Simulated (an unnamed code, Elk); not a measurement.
An Elk input for a self-consistent single point of MgO (P1, 2 atoms in the cell) (DFT, PBE, all-electron FP-LAPW, Elk's shipped species files, APW+lo basis with extra local orbitals):

```
tasks
  0

xctype
  20

rgkmax
  7.5

gmaxvr
  16.0

nxlo
  2

lorbcnd
  .true.

lmaxi
  2

stype
  0

swidth
  0.0001

scale
  1.889726125

avec
    0.0000000000    2.0550600000    2.0550600000
    2.0550600000    0.0000000000    2.0550600000
    2.0550600000    2.0550600000    0.0000000000

sppath
  'species/'

atoms
  2   : nspecies
  'Mg.in'   : spfname
  1   : natoms; atposl, bfcmt below
  0.0018910000  -0.0076220000  0.0067860000    0.0 0.0 0.0
  'O.in'   : spfname
  1   : natoms; atposl, bfcmt below
  0.4981090000  0.5076220000  0.4932140000    0.0 0.0 0.0

ngridk
  11 11 11
```

Problem. Translate this input to the unnamed code.

Solution. This is the input that was run; spellings and numerical settings could be chosen otherwise.

Input for the unnamed code:
```yaml
crystal:
  lattice:
    - [0.00000000, 2.05506000, 2.05506000]
    - [2.05506000, 0.00000000, 2.05506000]
    - [2.05506000, 2.05506000, 0.00000000]
  atoms:
    - { symbol: Mg, position: [0.00189100, -0.00762200, 0.00678600] }
    - { symbol: O, position: [0.49810900, 0.50762200, 0.49321400] }
kpoints:
  mp_grid:
    grid: [11, 11, 11]
hamiltonian:
  xc: pbe
  pseudopotentials:
    kind: paw
scf:
  occupations:
    method: fixed
output:
  forces: true
  eigenvalues: true
  stress: true
```

Basis settings and potentials, where a program has them, do not carry over. This input uses DFT, PBE, plane waves, default PAW files.

The starting cell comes from a database of computed structures (which also holds hypothetical and non-ambient phases and stackings), without a prior relaxation at this level. Its atoms were displaced at random from the sites of space group no. 225. For this run, on top of that: lattice scaled by 0.98.
